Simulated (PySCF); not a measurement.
Gas-phase reaction: 2 C3H6 (propylene) + 3 C2H6 = 3 C4H10 (n-butane)

Method: PySCF energies plus ideal-gas RRHO corrections (1 bar). 'Table' is the NASA 1993 thermochemical table (part measured, part estimated). † marks an energy on the PBE0/def2-TZVP geometry and frequencies; other levels use their own. CCSD(T) freezes the core. All species are closed-shell singlets. CCSD(T) isn't extrapolated to the basis-set limit.

| level | ΔH°(298 K), kJ |
|---|---|
| table | -165.2 |
| BLYP/def2-TZVP† | … |
| CCSD(T)/def2-SVP† | -183.4 |
| HF/def2-TZVP† | -115.3 |
| PBE0/def2-TZVP | … |
| ωB97M-V/def2-TZVP† | … |

### Question
What belongs in the gaps?

### Answer

- BLYP/def2-TZVP†, ΔH°(298 K), kJ: -82.9
- PBE0/def2-TZVP, ΔH°(298 K), kJ: -177.9
- ωB97M-V/def2-TZVP†, ΔH°(298 K), kJ: -173.3
